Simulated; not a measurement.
## A self-consistent single point of Mn2CoS4 (I-4, 7 atoms in the cell) with the unnamed code

Method of the run: PBE (plane waves, PAW; the unnamed code).

This input was run:

Input for the unnamed code:
```yaml
# Mn2CoS4
crystal:
  lattice:
    - [-2.747686, 2.747686, 5.099310]
    - [2.747686, -2.747686, 5.099310]
    - [2.747686, 2.747686, -5.099310]
  atoms:
    - { symbol: Mn, position: [0.500000, 0.500000, 0.000000], spin: 4.0 }
    - { symbol: Mn, position: [0.250000, 0.750000, 0.500000], spin: 4.0 }
    - { symbol: Co, position: [0.000000, 0.000000, 0.000000], spin: 3.0 }
    - { symbol: S, position: [0.390000, 0.880000, 0.010000] }
    - { symbol: S, position: [0.870000, 0.380000, 0.990000] }
    - { symbol: S, position: [0.120000, 0.130000, 0.510000] }
    - { symbol: S, position: [0.620000, 0.610000, 0.490000] }
basis:
  ecutwfc: 30.9 Ry
kpoints:
  mp_grid: { grid: [5, 5, 5] }
hamiltonian:
  xc: pbe
  pseudopotentials: { kind: paw }
magnetization:
  spin_polarized: true
scf:
  occupations: { method: gaussian, width: 0.0147 Ry }
output:
  forces: true
  eigenvalues: true
  stress: true
```

Log, with long lists cut:

```
WARN dft: RAYON_NUM_THREADS=1 ignored (pool sized by the plan → 1); use --threads N
Pseudopotentials: kind: paw
Pseudopotential: Mn, paw, valence charge 15
Pseudopotential: Co, paw, valence charge 17
Pseudopotential: S, paw, valence charge 6
Crystal: 7 atoms, lattice volume = 153.995 Å³
Basis set: ecut = 420.4159175005146 eV, 2993 PW (Γ), exchange–correlation on 90×90×90 points (8 copies of the dense FFT grid, shifted against one another)
Bands: 50, of which v1, the nominal top of the filled ones, is band 36 counted from 1 (35 counted from 0)
Symmetry: 4 space group operations
Space group: I-4 (ITA 82), of the structure as read, at distance tolerance 5.4e-5 Å
Magnetic group: BNS 82.39 (UNI 699), of the structure as read, at distance tolerance 5.4e-5 Å
k-points: 21 of 125 (time reversal used)
Initial density: superposition of atomic densities (chi_scale 0.1, normalization cell, long waves kept (reshape's long-wave potential 0.03 eV rms))
Starting moments: Σ|m| = 11 μB on 3 of 7 sites
Initial wavefunctions: pseudopotential atomic-orbital guess
Eigensolver: davidson
Functional: x = pbe(κ = 0.804, μ = 0.2195149727645171), c = pbe(β = 0.06672455060314922)
SCF iter   1: F=—  HF=-16533.923818 eV  |F-HF|=—  |Δ(HF+E_count)|=         —  Δρ=6.07e-2 (↑6.07e-2 ↓5.57e-2)  dr2=2.71e1  dr2_m=1.64e-1  M=11.067 μB ∫|m|=11.068 μB  β_m=0.30  ethr=3.10e-3  ⟨swp⟩=8.0  Hψ=8625  notcnv=0  defer=6
Mixer restart at iter 1: flushing history
all-band conjugate gradients solve this SCF's bands
preconditioner: auto → Kerker (q_TF=auto, 2.398 Å⁻¹)
spin=Collinear: Kerker preconditioning applied to the charge; magnetization (m = ρ↑ − ρ↓) channel mixes plain (no charge-response kernel on spin).
SCF iter   2: F=—  HF=-16533.610475 eV  |F-HF|=—  |Δ(HF+E_count)|=   3.13e-1  Δρ=2.65e-2 (↑1.84e-2 ↓2.65e-2)  dr2=4.87e0  dr2_m=1.83e-1  M=10.622 μB ∫|m|=10.683 μB  β_m=0.35  ethr=3.10e-3  ⟨swp⟩=3.0  Hψ=4391  notcnv=0  defer=196
   [... lines left out ...]
SCF iter  25: F=—  HF=-16534.457041 eV  |F-HF|=—  |Δ(HF+E_count)|=   7.64e-8  Δρ=7.17e-6 (↑7.17e-6 ↓3.29e-6)  dr2=1.45e-7  dr2_m=6.70e-9  M=5.000 μB ∫|m|=10.627 μB  β_m=0.96  ethr=4.45e-10  ⟨swp⟩=2.4  Hψ=2810  notcnv=0  defer=203
SCF iter  26: F=—  HF=-16534.457041 eV  |F-HF|=—  |Δ(HF+E_count)|=   2.90e-9  Δρ=4.42e-6 (↑4.42e-6 ↓1.99e-6)  dr2=4.86e-8  dr2_m=2.88e-9  M=5.000 μB ∫|m|=10.627 μB  β_m=0.82  ethr=2.05e-10  ⟨swp⟩=2.0  Hψ=3165  notcnv=0  defer=203
SCF iter  27: F=—  HF=-16534.457041 eV  |F-HF|=—  |Δ(HF+E_count)|=  4.00e-11  Δρ=3.02e-6 (↑3.02e-6 ↓4.07e-7)  dr2=1.39e-8  dr2_m=2.83e-9  M=5.000 μB ∫|m|=10.627 μB  β_m=0.65  ethr=6.85e-11  ⟨swp⟩=2.4  Hψ=2925  notcnv=0  defer=203
SCF iter  28: F=-16534.457041 eV  HF=-16534.457041 eV  |F-HF|=1.72e-8  |Δ(HF+E_count)|=  8.04e-10  Δρ=3.16e-6 (↑3.16e-6 ↓5.05e-7)  dr2=1.98e-8  dr2_m=2.88e-9  M=5.000 μB ∫|m|=10.627 μB  ethr=1.96e-11  ⟨swp⟩=9.9  Hψ=8539  notcnv=0
SCF 1 converged in 28 iterations: F = -16534.457041 eV  dr2 = 1.98e-8
WARN: the starting moments were not kept: 1 of 3 ended reversed and 2 kept their direction, counting a site from 0.1 μB …
this state was not tested for a lower state beside it, because too few of the mixer's solves of this state at the end of the SCF gave a reading for the test …
SCF converged after 28 iterations
Magnetization: 5.0000 μB (38.0000 up, 33.0000 down)
Absolute magnetization: 10.6274 μB (∫|ρ↑−ρ↓|, with the PAW one-centre terms)
Spin contamination: 2.7734 ħ² per cell (⟨S²⟩ above its minimum at these occupations)
Per-site moments (μB) at R_I (Å): [(3.442941943369691, 0.9572056753735755), (3.459095823051697, 0.9609280504049785), (-2.1896740786643565, 0.983681037681093), (-0.10202779392571384, 0.9572056753735755), (-0.1020277939257131, 0.9572056753735755), [...]
Free energy (F): -16534.457041 eV
Harris-Foulkes:  -16534.457041 eV  (|F-HF|=1.72e-8)
Internal energy: -16534.376951 eV  (E = F + TS)
E sigma→0 (E₀):  -16534.416996 eV
Entropy (-TS):   -0.080090 eV (-11.441 meV/atom)
Fermi energy:    5.957960 eV
--- Per-component energies (eV) ---
  E_band       = -1214.496533
  E_kinetic    = 1463.905059
  E_local      = -10708.228223  (includes V_loc(G=0)·N_el)
  E_nonlocal   = 1067.555339
  E_hartree    = 4454.023108
  E_xc         = -763.494724
  E_vxc        = -830.525798  (∫ρ·V_xc dr)
  E_paw        = -6523.618576  (= ΣΔE_a)
  E_vpaw       = -1115.258359  (= ΣTr[D̂ρ^β])
   [... lines left out ...]
--- Stress (GPa, compression-positive) ---
       -6.420145       0.000002      -0.000000
       -0.000002      -6.420145      -0.000000
       -0.000000      -0.000000      -5.004519
  P = ⅓ Tr σ = -5.9483 GPa (-59.483 kbar)
  The stress holds the Pulay correction. Without it, at fixed plane waves, as pw.x and ABINIT print it: P = -5.9785 GPa
--- Band table (eV; the first three rows and the last of 42) ---
  k-point 0 ↑: bands = ["-87.8880", "-75.4022", "-75.3834", "-51.2184", "-51.2184", "-51.1938", "-44.1473", "-44.1473", "-44.1258", "-44.1258", "-44.1067", "-44.0976", "-7.1129", "-6.0362", "-6.0362", "-5.9300", "1.2044", "1.5868", "1.7803", [...]
  k-point 1 ↑: bands = ["-87.8880", "-75.4022", "-75.3834", "-51.2184", "-51.2184", "-51.1938", "-44.1473", "-44.1473", "-44.1259", "-44.1258", "-44.1066", "-44.0977", "-6.9424", "-6.1293", "-6.1137", "-5.9601", "1.3763", "1.5176", "1.7104", [...]
  k-point 2 ↑: bands = ["-87.8880", "-75.4022", "-75.3834", "-51.2184", "-51.2184", "-51.1938", "-44.1473", "-44.1473", "-44.1259", "-44.1258", "-44.1064", "-44.0978", "-6.5353", "-6.2717", "-6.2360", "-6.1295", "1.1621", "1.3506", "1.6126", [...]
  k-point 20 ↓: bands = ["-90.4928", "-71.4130", "-71.4062", "-53.7877", "-53.7877", "-53.6936", "-40.2619", "-40.2619", "-40.2414", "-40.2414", "-40.1807", "-40.1550", "-6.5914", "-6.5890", "-6.2611", "-6.1396", "1.2409", "1.5776", "1.9673", [...]
```

The run converged in 28 iterations.

The starting cell was generated: these elements placed on a structure prototype, without a prior relaxation; it need not be a known phase or ordering of this composition. Its lattice was rescaled by a random factor within 2.5 % of one. The magnetic order is the one reached from the typed start; others were not searched systematically. The program warned that a starting moment was not kept. With a pressure of about -6 GPa the cell is away from its equilibrium volume at this level. Forces in this geometry exceed 1 eV/Å. The unnamed code's pressure includes its estimate of the finite-basis (Pulay) stress.

Cost on one core of a shared machine: roughly 2 min.
